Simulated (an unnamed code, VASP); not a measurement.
# Cross-check of HfGe between VASP and the unnamed code

Wanted: the spread between two codes on one cell, functional and k mesh. The cell is generated by rule, not measured, and may not be a known phase. The cell is taken from a series of runs on this material, whose earlier steps may have relaxed, scaled, displaced or heated it; both programs get it as it stands.

Program: the unnamed code. Level of theory: plane waves, with VASP 6.6.1 beside it; PBEsol. Results are calculated unless marked as measured.

The structure was built from a prototype and need not be the compound's stable phase.

## Step 1: Set-up

Symmetry: Cmcm, No. 63, orthorhombic system. The conventional cell has a = 3.904 Å, b = 4.941 Å, c = 7.547 Å, α = 90.00°, β = 90.00°, γ = 90.00°. Nearest to Hf lie 6 Ge at 2.72 to 2.98 Å. Nearest to Ge lie 6 Hf at 2.72 to 2.98 Å. Farther neighbours are not listed.

## Step 2: VASP: relaxation of cell and atoms, PBEsol, pair 1

The relaxed volume is the usual yardstick between codes: in a stiff, nearly cubic crystal its relative difference is about their pressure difference at one cell divided by the bulk modulus.

Lines of VASP's logs that name or quote its potential files are left out.

Input file INCAR:

```
SYSTEM = HfGe
PREC = Accurate
ENCUT = 500
EDIFF = 1E-07
NELM = 120
ISMEAR = 1
SIGMA = 0.2
LREAL = .FALSE.
ALGO = Normal
GGA = PS
NBANDS = 30
LASPH = .TRUE.
LORBIT = 11
LWAVE = .FALSE.
LCHARG = .FALSE.
ISIF = 3
IBRION = 2
NSW = 80
EDIFFG = -0.005
GGA_COMPAT = .FALSE.
NELMIN = 4
KPAR = 2
```

Input file POSCAR:

```
HfGe
1.0
    1.9520380000     -2.4705880000      0.0000000000
    1.9520380000      2.4705880000      0.0000000000
    0.0000000000      0.0000000000      7.5474170000
Hf Ge
2 2
Direct
    0.9667366635      0.0332633365      0.2499999669
    0.0332633365      0.9667366635      0.7500000331
    0.5000000000      0.5000000000      0.0000000000
    0.5000000000      0.5000000000      0.4999999338
```

Input file KPOINTS:

```
Automatic mesh
0
Gamma
14 14 6
0 0 0
```

PAW data sets: Hf_pv and Ge_d (PBE family, release 64).

Command:

```console
$ mpirun -np 2 vasp_std
```

Numbers of over 12 decimals in the logs are rounded to 6 here.

The program printed:

```text
[banner, memory and clock lines left out]
running    2 mpi-ranks, on    1 nodes
 distrk:  each k-point on    1 cores,    2 groups
 distr:  one band on    1 cores,    1 groups

 POSCAR found type information on POSCAR HfGe
 POSCAR found :  2 types and       4 ions
|                                                                             |
|               ----> ADVICE to this user running VASP <----                  |
|                                                                             |
|     You enforced a specific xc type in the INCAR file but a different       |
|     [... a line on the potential file left out ...]
|     I HOPE YOU KNOW WHAT YOU ARE DOING!                                     |
|                                                                             |

 LDA part: xc-table for (Slater+PW92), standard interpolation
 POSCAR, INCAR and KPOINTS ok, starting setup
 FFT: planning ... GRIDC
 FFT: planning ... GRID_SOFT
 FFT: planning ... GRID
 WAVECAR not read
 entering main loop
       N       E                     dE             d eps       ncg     rms          rms(c)
DAV:   1     0.393921161223E+03    0.39392E+03   -0.23834E+04 16636   0.358E+03
DAV:   2     0.264256258162E+02   -0.36750E+03   -0.35410E+03 13746   0.749E+02
DAV:   3    -0.314327985764E+02   -0.57858E+02   -0.55686E+02 16056   0.175E+02
DAV:   4    -0.342735944865E+02   -0.28408E+01   -0.28005E+01 16900   0.401E+01
DAV:   5    -0.343566681391E+02   -0.83074E-01   -0.82981E-01 16434   0.725E+00    0.614E+01
DAV:   6    -0.332215254197E+02    0.11351E+01   -0.23759E+00 19862   0.708E+00    0.386E+01
DAV:   7    -0.330918618663E+02    0.12966E+00   -0.14049E+00 16366   0.883E+00    0.295E+00
DAV:   8    -0.330486177333E+02    0.43244E-01   -0.21682E-01 16362   0.344E+00    0.119E+00
DAV:   9    -0.330486899857E+02   -0.72252E-04   -0.19113E-02 17304   0.114E+00    0.968E-01
DAV:  10    -0.330483478523E+02    0.34213E-03   -0.16782E-03 18572   0.254E-01    0.193E-01
DAV:  11    -0.330483483928E+02   -0.54051E-06   -0.10177E-04 18056   0.906E-02    0.202E-02
DAV:  12    -0.330483482378E+02    0.15498E-06   -0.50447E-06 17646   0.210E-02    0.238E-02
DAV:  13    -0.330483477506E+02    0.48720E-06   -0.15975E-06 18196   0.923E-03    0.177E-03
DAV:  14    -0.330483477460E+02    0.45966E-08   -0.67374E-08  9812   0.212E-03
   1 F= -.33048348E+02 E0= -.33048900E+02  d E =-.330483E+02
[... from here on, the cycles between the ionic steps are left out ...]
   2 F= -.33048342E+02 E0= -.33048864E+02  d E =0.554074E-05
   3 F= -.33048615E+02 E0= -.33049152E+02  d E =-.267182E-03
   8 F= -.33048763E+02 E0= -.33049251E+02  d E =-.596524E-04
   9 F= -.33048805E+02 E0= -.33049277E+02  d E =-.101790E-03
  10 F= -.33048819E+02 E0= -.33049290E+02  d E =-.133092E-04
  11 F= -.33048828E+02 E0= -.33049298E+02  d E =-.224218E-04
  12 F= -.33048838E+02 E0= -.33049306E+02  d E =-.321549E-04
  13 F= -.33048838E+02 E0= -.33049306E+02  d E =-.327577E-04
  14 F= -.33048849E+02 E0= -.33049317E+02  d E =-.110290E-04
  15 F= -.33048874E+02 E0= -.33049340E+02  d E =-.352926E-04
  16 F= -.33048884E+02 E0= -.33049348E+02  d E =-.455868E-04
  17 F= -.33048886E+02 E0= -.33049351E+02  d E =-.477178E-04
 curvature:  -8.88 expect dE=-0.313E-03 dE for cont linesearch -0.106E-07
 trial: gam= 0.04161 g(F)=  0.194E-07 g(S)=  0.353E-04 ort = 0.705E-06 (trialstep = 0.590E+00)
 search vector abs. value=  0.361E-04
 bond charge predicted
       N       E                     dE             d eps       ncg     rms          rms(c)
DAV:   1    -0.330490492842E+02   -0.16335E-03   -0.27964E-03 17238   0.670E-01    0.147E-01
DAV:   2    -0.330489372084E+02    0.11208E-03   -0.22813E-04 17220   0.185E-01    0.420E-02
DAV:   3    -0.330489050474E+02    0.32161E-04   -0.33754E-05 17354   0.599E-02    0.183E-02
DAV:   4    -0.330488951464E+02    0.99010E-05   -0.88221E-06 18996   0.268E-02    0.116E-02
DAV:   5    -0.330488935381E+02    0.16084E-05   -0.81836E-07 14616   0.746E-03    0.379E-03
DAV:   6    -0.330488933648E+02    0.17329E-06   -0.84375E-08  8152   0.342E-03    0.398E-04
DAV:   7    -0.330488933591E+02    0.56689E-08   -0.15659E-08  7242   0.146E-03
  18 F= -.33048893E+02 E0= -.33049358E+02  d E =-.740871E-05
 trial-energy change:   -0.000007  1 .order   -0.000008   -0.000021    0.000006
 step:   0.4642(harm=  0.4642)  dis= 0.00007  next Energy=   -33.048894 (dE=-0.820E-05)
 reached required accuracy - stopping structural energy minimisation
```

OUTCAR, selected parts (step 2):

```text
ion  position               nearest neighbor table
   1  0.967  0.033  0.250-   3 2.72   4 2.72   3 2.72   4 2.72   3 2.98   4 2.98   3 3.24   4 3.24
                             2 3.79   2 3.79
   2  0.033  0.967  0.750-   3 2.72   3 2.72   4 2.72   4 2.72   3 2.98   4 2.98   3 3.24   4 3.24
                             1 3.79   1 3.79
   3  0.500  0.500  0.000-   2 2.72   1 2.72   2 2.72   1 2.72   1 2.98   2 2.98   1 3.24   2 3.24

  LATTYP: Found a base centered orthorhombic cell.
 ALAT       =     3.9040760000
 B/A-ratio  =     1.2656454434
 C/A-ratio  =     1.9332146710

 Subroutine GETGRP returns: Found  8 space group operations
 (whereof  4 operations were pure point group operations)

The static configuration has the point symmetry C_2h.
 The point group associated with its full space group is D_2h.

 Found    228 irreducible k-points:

   k-points           NKPTS =    228   k-points in BZ     NKDIM =    228   number of bands    NBANDS=     30

   dimension x,y,z NGX =    24 NGY =   24 NGZ =   56
   dimension x,y,z NGXF=    48 NGYF=   48 NGZF=  112

   ENCUT  =  500.0 eV  36.75 Ry    6.06 a.u.   5.74  5.74 13.76*2*pi/ulx,y,z

   NELECT =      48.0000    total number of electrons

 k-points in reciprocal lattice and weights: Automatic mesh
   0.00000000  0.00000000  0.00000000       0.001
   0.07142857  0.00000000  0.00000000       0.003
   0.14285714 -0.00000000  0.00000000       0.003
   0.21428571 -0.00000000  0.00000000       0.003
   0.28571429  0.00000000  0.00000000       0.003
   0.35714286  0.00000000  0.00000000       0.003
   0.42857143 -0.00000000  0.00000000       0.003
   0.50000000 -0.00000000  0.00000000       0.002
   0.07142857  0.07142857  0.00000000       0.002
[...]
-0.42857143  0.42857143  0.50000000       0.002
   0.50000000  0.50000000  0.50000000       0.001

 average (electrostatic) potential at core
       1 -35.3172       2 -35.3172       3 -71.8519       4 -71.8519

 E-fermi :   6.5919

 k-point     1 :       0.0000    0.0000    0.0000
  band No.  band energies     occupation
    ...
     20       4.4423      2.00000
     21       5.6778      2.00000
     22       5.9831      2.00015
     23       6.3143      2.06438
     24       6.3247      2.06764
     25       8.7799     -0.00000
     26       8.8932     -0.00000
     27       9.4748     -0.00000
     28       9.9520     -0.00000
     29       9.9692     -0.00000
    ...

 k-point     2 :       0.0714    0.0000    0.0000
  band No.  band energies     occupation
    ...
     20       4.5254      2.00000
     21       5.6240      2.00000
     22       6.0273      2.00048
     23       6.1319      2.00539
     24       6.2352      2.03012
     25       8.5588     -0.00000
     26       8.9114     -0.00000
     27       9.2451     -0.00000
     28       9.7012     -0.00000
     29       9.7464     -0.00000
    ...

 k-point     3 :       0.1429   -0.0000    0.0000
  band No.  band energies     occupation
    ...
     20       4.7330      2.00000
     21       5.3079      2.00000
     22       5.6837      2.00000
     23       5.9055      2.00001
     24       6.1233      2.00454
     25       8.2286     -0.00000
     26       8.5354     -0.00000
     27       9.0779     -0.00000
     28       9.2277     -0.00000
     29      10.0299     -0.00000
    ...

  Total       -0.0129651     -0.0081006     -0.0057428      0.0000000      0.0000000      0.0000000
  in kB       -0.2862578     -0.1788542     -0.1267967      0.0000000      0.0000000      0.0000000
  external PRESSURE =      -0.1973029 kB  Pullay stress =       0.0000000 kB

  energy-cutoff  :      500.00
  volume of cell :       72.57
      direct lattice vectors                 reciprocal lattice vectors
     1.952887164 -2.462599472  0.000000000     0.256031177 -0.203037484 -0.000000000
     1.952887164  2.462599472 -0.000000000     0.256031177  0.203037484  0.000000000
     0.000000000 -0.000000000  7.544433469     0.000000000  0.000000000  0.132548057

 POSITION                                       TOTAL-FORCE (eV/Angst)
 -----------------------------------------------------------------------------------
      1.95289     -2.31558      1.88611         0.000000     -0.000610     -0.000000
      1.95289      2.31558      5.65833        -0.000000      0.000610      0.000000
      1.95289     -0.00000      0.00000         0.000000     -0.000000      0.000000
      1.95289     -0.00000      3.77222        -0.000000      0.000000      0.000000
 -----------------------------------------------------------------------------------
    total drift:                                0.000263     -0.000005      0.000256

  FREE ENERGIE OF THE ION-ELECTRON SYSTEM (eV)
  ---------------------------------------------------
  free  energy   TOTEN  =       -33.0488933591 eV

  energy  without entropy=      -33.0502886861  energy(sigma->0) =      -33.04935847

 reached required accuracy - stopping structural energy minimisation

 total charge
# of ion       s       p       d       tot
------------------------------------------
    1        0.313   6.401   1.701   8.414
    2        0.313   6.401   1.701   8.414
    3        1.151   1.288  10.028  12.468
    4        1.151   1.288  10.028  12.468
--------------------------------------------------
tot          2.929  15.378  23.458  41.765

[... 3 further parts left out ...]
```

The run keeps the 8 symmetry operations of its start, so it cannot find a distortion of lower symmetry.

## Step 3: unnamed code: relaxation of cell and atoms, PBEsol, pair 1

The unnamed code runs on its default PAW (the set named soft_2) files.

The same cell, functional, mesh and smearing now go to the unnamed code, which takes its cutoff from its data sets.

Input file input.yaml:

```yaml
crystal:
  lattice:
    - [1.9520379496, -2.4705882767, 0.0]
    - [1.9520379496, 2.4705882767, 0.0]
    - [0.0, 0.0, 7.5474168196]
  atoms:
    - { symbol: Hf, position: [0.9667365846, 0.0332634154, 0.25] }
    - { symbol: Hf, position: [0.0332634154, 0.9667365846, 0.75] }
    - { symbol: Ge, position: [0.5, 0.5, 0.0] }
    - { symbol: Ge, position: [0.5, 0.5, 0.5] }
kpoints:
  mp_grid: { grid: [14, 14, 6] }
hamiltonian:
  xc: pbesol
scf:
  occupations: { method: methfessel_paxton, width: 0.2 }
output:
  forces: true
  stress: true
  eigenvalues: true
relax:
  adjacent_minimum: "off"
  f_tol: 0.001
  max_steps: 60
  cell: { stress_tol: 0.01 }
```

Command:

```console
$ dft run input.yaml --threads 4 --pin off --max-ram 7168MiB --backend cpu --events-out ev --progress --plain --runs-dir out
```

The program printed:

```text
Engine: dft, x86_64-unknown-linux-gnu
Pseudopotentials: kind: paw
Pseudopotential: Hf, paw, valence charge 26, recommended cutoff 420 eV (normal), Hf.paw
Pseudopotential: Ge, paw, valence charge 14, recommended cutoff 420 eV (normal), Ge.paw
Functional definition: PBEsol
  exchange = pbesol_x
  correlation = pbesol_c
Crystal: 4 atoms, lattice volume = 72.798 Å³
Basis set: ecut = 420 eV, 1427 PW (Γ), exchange–correlation on 48×48×108 points (8 copies of the dense FFT grid, shifted against one another)
Bands: 48, of which v1, the nominal top of the filled ones, is band 40 counted from 1 (39 counted from 0)
Symmetry: 8 space group operations
Space group: Cmcm (ITA 63), of the structure as read, at distance tolerance 4.2e-5 Å
k-points: 228 of 1176
Non-local potential: Hf, projectors of the file, l = 0: 3, l = 1: 2, l = 2: 2, l = 3: 3
Non-local potential: Ge, projectors of the file, l = 0: 2, l = 1: 2, l = 2: 3, l = 3: 1
PAW form: soft (Blöchl's): semilocal exchange-correlation on the pseudo side does not see the compensation charge
PAW frozen core: Hf, regenerated for the run's functional, and the local potential with it (the file was generated under x = pbe(κ = 0.804, μ = 0.219515), c = pbe(β = 0.066725))
PAW frozen core: Ge, regenerated for the run's functional, and the local potential with it (the file was generated under x = pbe(κ = 0.804, μ = 0.219515), c = pbe(β = 0.066725))
PAW one-centre angular grid: Hf, 590 points (default); XC on 64 Gauss nodes
PAW one-centre angular grid: Ge, 590 points (default); XC on 64 Gauss nodes
Initial density: superposition of atomic densities (neutral atoms: chi_scale 0, normalization atom), corrected by the library's trained network
Initial wavefunctions: pseudopotential atomic-orbital guess
Functional: x = pbesol(κ = 0.804, μ = 0.123457), c = pbesol(β = 0.046)
SCF iter   1: F=—  HF=-39705.200155 eV  |F-HF|=—  |Δ(HF+E_count)|=         —  Δρ=4.49e-3  dr2=1.08e-2  ethr=1.77e-3  ⟨swp⟩=4.7  Hψ=32633  notcnv=0
preconditioner: auto → Kerker (q_TF=auto, 2.772 Å⁻¹)  [metal: Δε(μ)=0.009 eV  Ē_g=19.391 eV  σ=0.200 eV  W_gap=0.04  n_scr=32 (ndim 8)  ℏωp=37.9 eV  f_vac=0.000  D(μ)=1.39/eV (n_scr^D=4)]
SCF iter   2: F=—  HF=-39705.198667 eV  |F-HF|=—  |Δ(HF+E_count)|=   1.49e-3  S|Δr|=    0.00e0  Δρ=2.73e-3  dr2=4.74e-3  ethr=1.35e-5  ⟨swp⟩=2.0  Hψ=20018  notcnv=0
SCF iter   3: F=—  HF=-39705.197930 eV  |F-HF|=—  |Δ(HF+E_count)|=   7.37e-4  S|Δr|=    0.00e0  Δρ=1.00e-3  dr2=6.66e-4  ethr=5.93e-6  ⟨swp⟩=2.7  Hψ=19210  notcnv=0
SCF iter   4: F=—  HF=-39705.197502 eV  |F-HF|=—  |Δ(HF+E_count)|=   4.28e-4  S|Δr|=    0.00e0  Δρ=2.82e-4  dr2=4.62e-5  ethr=8.32e-7  ⟨swp⟩=2.0  Hψ=19529  notcnv=0
SCF iter   5: F=—  HF=-39705.197474 eV  |F-HF|=—  |Δ(HF+E_count)|=   2.88e-5  S|Δr|=    0.00e0  Δρ=1.64e-4  dr2=1.05e-5  ethr=5.78e-8  ⟨swp⟩=2.0  Hψ=18388  notcnv=0
SCF iter   6: F=—  HF=-39705.197472 eV  |F-HF|=—  |Δ(HF+E_count)|=   1.98e-6  S|Δr|=    0.00e0  Δρ=5.75e-5  dr2=1.50e-6  ethr=1.31e-8  ⟨swp⟩=2.7  Hψ=20679  notcnv=0
SCF iter   7: F=-39705.197471 eV  HF=-39705.197471 eV  |F-HF|=1.55e-8  |Δ(HF+E_count)|=   1.86e-7  S|Δr|=    0.00e0  Δρ=1.24e-5  dr2=7.92e-8  ethr=1.25e-10  ⟨swp⟩=6.9  Hψ=51534  notcnv=0
SCF 1 converged in 7 iterations: F = -39705.197471 eV  dr2 = 7.92e-8
  greatest PAW one-centre occupation: 0.998 electrons in one spin orbital (limit 2), on the Ge atom at site 3 (counted from 0), in its partial waves of l = 2
relax step   1: F+E_penalty+E_count = -39705.19747147 eV  Δ(F+E_penalty+E_count) = +0.000e0 eV  max|allowed force component| = 1.544e-2 eV/Å  Δτ_max = 0.0000 Å  P = -0.040 GPa  Ω = 72.798 Å³  (7 SCF iters, dr2 threshold 1.00e-7 eV, accepted)
[...]
relax step   5: F+E_penalty+E_count = -39705.19784691 eV  Δ(F+E_penalty+E_count) = -6.452e-6 eV  max|allowed force component| = 4.545e-4 eV/Å  Δτ_max = 0.0016 Å  P = -0.007 GPa  Ω = 72.748 Å³  energy of the carried Pulay correction = +1.229e-5 eV  (5 SCF iters, dr2 threshold 4.04e-9 eV, accepted)
[...]
relax step   6: F+E_penalty+E_count = -39705.19784811 eV  Δ(F+E_penalty+E_count) = -1.199e-6 eV  max|allowed force component| = 2.120e-5 eV/Å  Δτ_max = 0.0005 Å  P = -0.000 GPa  Ω = 72.747 Å³  energy of the carried Pulay correction = +1.252e-5 eV  (5 SCF iters, dr2 threshold 9.27e-10 eV, accepted)
[...]
relax step   7: F+E_penalty+E_count = -39705.19783269 eV  Δ(F+E_penalty+E_count) = +1.542e-5 eV  max|allowed force component| = 2.097e-5 eV/Å  Δτ_max = 0.0000 Å  P = -0.000 GPa  Ω = 72.747 Å³  stress off target by 2.86e-3 GPa  SCF on the basis re-selected at this cell (its energy is not comparable with the rows above)  (6 SCF iters)
basis re-selected at this cell: Δ(F+E_penalty+E_count) = +1.542e-5 eV, ΔP = +0.000 GPa vs the last step (what re-selecting the basis moved, of the pressure what is left beyond the Pulay correction that the steps carried, after the strain that the cell walked since its last selection, with what the two solves' SCF thresholds leave and, on support functions, any second-order correction that the steps lacked; it is no m [...]
SCF converged after 6 iterations
Stability not checked: this state was not tested for a lower state beside it, because cold or Methfessel-Paxton smearing, or corrected tetrahedra, fill the levels in a way that the test cannot read (fill_not_monotonic; see scf.lower_state_search)
Free energy (F): -39705.197833 eV
Harris-Foulkes:  -39705.197833 eV  (|F-HF|=1.46e-11)
Internal energy: -39705.199301 eV  (E = F + TS)
E sigma→0 (E₀):  -39705.198200 eV
Entropy (-TS):   0.001469 eV (0.367 meV/atom)
Fermi energy:    18.019969 eV
--- Per-component energies (eV) ---
  E_band       = -49.825523
  E_kinetic    = 1076.546079
  E_local      = -14148.385907  (includes V_loc(G=0)·N_el)
  E_nonlocal   = -1638.324776
  E_hartree    = 6554.458835
  E_xc         = -748.544699
  E_vxc        = -665.779310  (∫ρ·V_xc dr)
  E_paw        = -17570.473542  (= ΣΔE_a)
  E_vpaw       = 2217.200118  (= ΣTr[D̂ρ^β])
  E_aug_tail   = 0.000592  (compensation charges beyond the density's cutoff)
  E_ewald      = -13234.813939
  E_core_change = 4.338056  (= ΣΔE_core)
  E_smearing   = 0.001469  (= −TS)
  E_closure    = -0.000000  (closes the sum)
  Σ components = -39705.197833   (vs F -39705.197833, Δ=0.00e0)
--- Forces (eV/Å), atoms counted from 1 ---
  atom   1  Hf     0.00000000     0.00002097     0.00000000
  atom   2  Hf    -0.00000000    -0.00002097    -0.00000000
  atom   3  Ge    -0.00000000     0.00000000     0.00000000
  atom   4  Ge    -0.00000000     0.00000000     0.00000000
  max |Σ_I F_I| component: 6.94e-18 eV/Å
--- Stress (GPa, compression-positive) ---
       -0.000474      -0.000000       0.000000
       -0.000000       0.002863      -0.000000
        0.000000      -0.000000      -0.002721
  P = ⅓ Tr σ = -0.0001 GPa (-0.001 kbar)
--- Band table (eV; the first three rows and the last of 228) ---
  k-point 0: bands = [... 36 lower, 17.1064, 17.4164, 17.7424, 17.7578, 20.2088, 20.3096, 20.8863, 21.3613, ... 4 higher]
  k-point 1: bands = [... 36 lower, 17.1167, 17.3891, 17.8545, 18.0208, 20.1157, 20.1641, 20.2693, 21.2689, ... 4 higher]
  k-point 2: bands = [... 36 lower, 17.1575, 17.3182, 18.1740, 18.5217, 19.3483, 19.6438, 20.4484, 21.0292, ... 4 higher]
  k-point 227: bands = [... 36 lower, 15.3842, 15.3842, 16.0073, 16.0073, 18.7632, 18.7632, 19.5594, 19.5594, ... 4 higher]
--- Relaxed structure (6 steps of the walk, 6 accepted, 1 SCFs on fresh bases) ---
  F+E_penalty+E_count = -39705.19783269 eV   max|allowed force component| = 2.097e-5 eV/Å   (the final SCF, on the basis selected at the relaxed cell)
  cell:  # Å, volume = 72.7471 Å³
    - [1.953092, -2.466051, -1.2407882866393063e-19]
    - [1.953092, 2.466051, -1.2407882866388503e-19]
    - [-4.797420247931868e-19, 0, 7.551985]
  atoms:
    - { symbol: Hf, position: [0.971249, 0.028751, 0.250000] }
    - { symbol: Hf, position: [0.028751, 0.971249, 0.750000] }
    - { symbol: Ge, position: [0.500000, 0.500000, 0] }
    - { symbol: Ge, position: [0.500000, 0.500000, 0.500000] }
```

Wall time 40 s (4 threads of Intel Xeon 6975P-C (Granite Rapids), shared host); peak memory 0.94 GiB.

## Step 4: Side by side

Known differences besides the potentials themselves: the data sets hold 80 valence electrons in the unnamed code (on its default PAW (the set named soft_2) files) and 48 in VASP; the cutoff is 420 eV in the unnamed code and 500 eV in VASP; the unnamed code makes its cores anew for this functional, VASP keeps those of its PBE data sets; the unnamed code adds a Pulay correction to the stress that steers its cell, VASP none. Total energies have different zeros and are not compared.

Both answers:

```
                                         quantity  unnamed  VASP  difference
                                      volume (Å³)   72.75  72.57     +0.25 %
edge a after relaxation, in the typed setting (Å)   3.146  3.143     +0.09 %
edge c after relaxation, in the typed setting (Å)   7.552  7.544     +0.10 %
```

(Part 1 of 2 ends here.)

[Lines on the potential files, build, host, timing and source positions are cut from VASP's logs without a mark.]

[Logs are printed without paths, hosts, clocks, repeated set-up lines and the standing remarks that a program may print on its own settings, such as how far it seeks lower states.]

[Hosts, paths, dates, database ids (printed as entryN), source tags and the programs' standing remarks are cut or masked in the printed files.]

[VASP runs that did not converge can be left out without a line of their own.]
